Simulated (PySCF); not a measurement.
H2I2Si. Atoms are numbered in the order given.

```xyz
5

Si     0.0000     0.0000     1.1832
I      2.0389     0.0000    -0.1943
I     -2.0389     0.0000    -0.1943
H      0.0000     1.2281     2.0149
H      0.0000    -1.2281     2.0149
```

Geometry: B3LYP-D3(BJ)/def2-SVP. The isomer is the one that the SMILES or the coordinates give; other isomers of the formula were not compared. The def2 effective core potentials stand for the cores of I; spin–orbit coupling is left out.

Method: PBE/def2-TZVPD (PySCF).

Symmetry labels are those of the subgroup C2v that the program uses (full group C2v).

Computed valence orbital energies around the gap with their symmetry:
| orbital | symmetry | energy (eV) |
|---|---|---|
| HOMO−7 | A1 | -13.36 |
| HOMO−6 | B2 | -9.58 |
| HOMO−5 | A1 | -9.06 |
| HOMO−4 | B1 | -8.83 |
| HOMO−3 | A1 | -7.05 |
| HOMO−2 | A2 | -6.85 |
| HOMO−1 | B2 | -6.77 |
| HOMO | B1 | -6.66 |
| LUMO | A1 | -2.44 |
| LUMO+1 | B1 | -1.58 |
| LUMO+2 | A1 | -0.70 |
| LUMO+3 | B2 | -0.37 |
